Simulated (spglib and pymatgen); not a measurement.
# FeCuPO$_{5}$ in Pnma

Space group Pnma (No. 62); a = 7.6835 Å, b = 6.4825 Å, c = 7.2139 Å, α = β = γ = 90.00°

| atom | site | symmetry | x | y | z |
|---|---|---|---|---|---|
| Fe | 4c | .m. | 0.1677 | 0.2500 | 0.7156 |
| Cu | 4a | -1 | 0.0000 | 0.0000 | 0.0000 |
| P | 4c | .m. | 0.3901 | 0.2500 | 0.1298 |
| O | 4c | .m. | 0.0826 | 0.7500 | 0.1315 |
| O | 4c | .m. | 0.2340 | 0.2500 | 0.9961 |
| O | 4c | .m. | 0.0655 | 0.2500 | 0.4712 |
| O | 8d | 1 | 0.3745 | 0.0568 | 0.2585 |

Q: Generate every atomic position in the conventional cell.

A: 32 atoms, in fractional coordinates:

```tsv
atom	x	y	z
Fe	0.1677	0.2500	0.7156
Fe	0.3323	0.7500	0.2156
Fe	0.6677	0.2500	0.7844
Fe	0.8323	0.7500	0.2844
Cu	0.0000	0.0000	0.0000
Cu	0.0000	0.5000	0.0000
Cu	0.5000	0.0000	0.5000
Cu	0.5000	0.5000	0.5000
P	0.1099	0.7500	0.6298
P	0.3901	0.2500	0.1298
P	0.6099	0.7500	0.8702
P	0.8901	0.2500	0.3702
O	0.0826	0.7500	0.1315
O	0.4174	0.2500	0.6315
O	0.5826	0.7500	0.3685
O	0.9174	0.2500	0.8685
O	0.2340	0.2500	0.9961
O	0.2660	0.7500	0.4961
O	0.7340	0.2500	0.5039
O	0.7660	0.7500	0.0039
O	0.0655	0.2500	0.4712
O	0.4345	0.7500	0.9712
O	0.5655	0.2500	0.0288
O	0.9345	0.7500	0.5288
O	0.1255	0.5568	0.7585
O	0.1255	0.9432	0.7585
O	0.3745	0.0568	0.2585
O	0.3745	0.4432	0.2585
O	0.6255	0.5568	0.7415
O	0.6255	0.9432	0.7415
O	0.8745	0.0568	0.2415
O	0.8745	0.4432	0.2415
```

Coordinates from mp-505811 of the Materials Project (computed, not measured). By spglib and pymatgen, symprec 0.01 Å.
